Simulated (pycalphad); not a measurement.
Computed with pycalphad from the COST 507 light-alloy database (1999), at 1 atm. The database dates from 1999; later assessments differ in places, in temperatures and in the compounds included. Phase fractions are per mole of atoms.

Question: Compare equilibrium and Scheil-Gulliver solidification of Al-94.1Zr (at.%).

Answer: Both start at the liquidus, 1781 °C. In full equilibrium the last liquid goes at 1651 °C (range 130 K), and at 1577 °C the alloy holds bcc. With no diffusion in the solid (Scheil-Gulliver, steps of 4 K) the liquid lasts to an invariant point at 1376 °C (range 405 K), where the last 0.04 of it freezes; the solid then holds bcc 0.98, AL3ZR5 0.02.

```tsv
last step ahead of the change, T (°C)	liquid left there	liquid composition there (at.%)	solids forming below it
1781	1.00	94.1 Zr	bcc
1376	0.04	70.2 Zr	AL3ZR5 + bcc
```
Solids once formed stay as they are in this model, so peritectic reactions do not proceed; the changes are located to one step.
